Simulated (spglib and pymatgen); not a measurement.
```
AlH6IO4
1.0
    4.80727    -7.02740     0.00000
    4.80727     7.02740     0.00000
   -2.88885     0.00000     4.40772
Al H I O
2 12 2 8
Direct
  0.95311   0.04689   0.75000
  0.04689   0.95311   0.25000
  0.29733   0.15437   0.81810
  0.70267   0.84563   0.18190
  0.84563   0.70267   0.68190
  0.15437   0.29733   0.31810
  0.61791   0.89579   0.72162
  0.38209   0.10421   0.27838
  0.10421   0.38209   0.77838
  0.89579   0.61791   0.22162
  0.69460   0.11760   0.85150
  0.30540   0.88240   0.14850
  0.88240   0.30540   0.64850
  0.11760   0.69460   0.35150
  0.65810   0.34190   0.25000
  0.34190   0.65810   0.75000
  0.16195   0.09011   0.67126
  0.83805   0.90989   0.32874
  0.90989   0.83805   0.82874
  0.09011   0.16195   0.17126
  0.70258   0.01172   0.72079
  0.29742   0.98828   0.27921
  0.98828   0.29742   0.77921
  0.01172   0.70258   0.22079
```

Task: Compute the reciprocal basis b1, b2, b3 (a_i·b_j = 2π δ_ij).

Result: rows in 1/Å:
```
 0.6535  -0.4470   0.4283
 0.6535   0.4470   0.4283
 0.0000   0.0000   1.4255
```

Zone volume 0.8329 Å⁻³.

Task: How many irreducible k-points remain of a Γ-centred 5×5×8 mesh, with time reversal?

Result: 63 of 200.

Coordinates from mp-1191939 of the Materials Project (computed, not measured). Analysis: spglib and pymatgen, 0.01 Å.
